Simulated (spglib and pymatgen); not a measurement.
Space group C2/c (No. 15); a = 7.9441 Å, b = 9.6185 Å, c = 5.6528 Å, α = γ = 90.00°, β = 133.83°

```csv
atom,site,symmetry,x,y,z
Gd,4e,2,0.0000,0.3754,0.2500
Cu,4c,-1,0.2500,0.2500,0.0000
Cu,4a,-1,0.0000,0.0000,0.0000
O,8f,1,0.1513,0.1779,0.1891
O,8f,1,0.2139,0.4246,0.1019
```

Q: Which lines does a powder of this crystal give with Cu Kα1 radiation (λ = 1.54056 Å)?

A: Simulated powder pattern, Cu Kα1, λ = 1.54056 Å (kinematic, ideal powder, no thermal factors, no anomalous dispersion; the 30 strongest lines at most, above 1 %, up to 2θ = 90°):

```csv
2θ (°),d (Å),I/Imax (%),hkl
18.00,4.923,16,(110)
18.19,4.872,14,(-1 1 1)
28.68,3.110,81,(021)
29.14,3.062,80,(-2 2 1)
31.19,2.865,20,(200)
31.64,2.825,21,(-2 0 2)
31.96,2.798,72,(130)
32.07,2.789,70,(-1 3 1)
35.97,2.495,100,(111)
36.27,2.475,48,(-1 1 2)
36.47,2.462,34,(220)
36.72,2.446,47,(-3 1 1)
36.87,2.436,30,(-2 2 2)
37.01,2.427,94,(-3 1 2)
49.44,1.842,18,(240)
49.75,1.831,18,(-2 4 2)
49.97,1.824,32,(150)
50.05,1.821,31,(-1 5 1)
53.69,1.706,15,(221)
54.27,1.689,24,(-2 2 3)
54.51,1.682,23,(-4 2 1)
55.99,1.641,25,(330)
56.63,1.624,24,(-3 3 3)
58.33,1.581,18,(112)
59.38,1.555,41,(042)
60.23,1.535,16,(-5 1 3)
60.41,1.531,40,(-4 4 2)+(-3 5 1)
65.04,1.433,15,(400)
66.08,1.413,14,(-4 0 4)
74.84,1.268,16,(-3 3 4)+(-5 3 1)
```

Coordinates from mp-20707 of the Materials Project (computed, not measured). Worked out with spglib and pymatgen to 0.01 Å.
